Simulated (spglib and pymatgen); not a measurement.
LuAl$_{3}$: one structure

A powder of LuAl$_{3}$ is hexagonal.

Simulated powder pattern, Cu Kα, λ = 1.54184 Å (kinematic, ideal powder, no thermal factors, no anomalous dispersion; the 18 strongest lines at most, above 1 %, up to 2θ = 90°):

| 2θ (°) | I/Imax (%) |
|---|---|
| 16.81 | 29 |
| 25.73 | 100 |
| 29.33 | 46 |
| 34.00 | 22 |
| 39.27 | 21 |
| 39.41 | 91 |
| 45.50 | 11 |
| 49.76 | 23 |
| 49.88 | 28 |
| 52.02 | 9.4 |
| 52.89 | 13 |
| 60.84 | 16 |
| 61.63 | 9.1 |
| 67.17 | 17 |
| 71.27 | 16 |
| 74.84 | 18 |
| 74.94 | 13 |
| 82.43 | 10 |

Assign Miller indices and find the cell.

Centring P, a = 6.0902 Å, b = 6.0902 Å, c = 4.5887 Å, α = 90.00°, β = 90.00°, γ = 120.00°. Lines: 16.81° (1 0 -1 0), 25.73° (1 0 -1 1), 29.33° (1 1 -2 0), 34.00° (2 0 -2 0), 39.27° (0002), 39.41° (2 0 -2 1), 45.50° (2 1 -3 0), 49.76° (1 1 -2 2), 49.88° (2 1 -3 1), 52.02° (3 0 -3 0), 52.89° (2 0 -2 2), 60.84° (2 2 -4 0), 61.63° (2 1 -3 2), 67.17° (3 1 -4 1), 71.27° (2 0 -2 3), 74.84° (2 2 -4 2), 74.94° (4 0 -4 1), 82.43° (3 2 -5 1). The structure behind the pattern has space group P6₃/mmc (No. 194); the lines alone need not fix it.

Structure: Materials Project mp-973539, relaxed with DFT. Analysis: spglib and pymatgen, 0.01 Å.
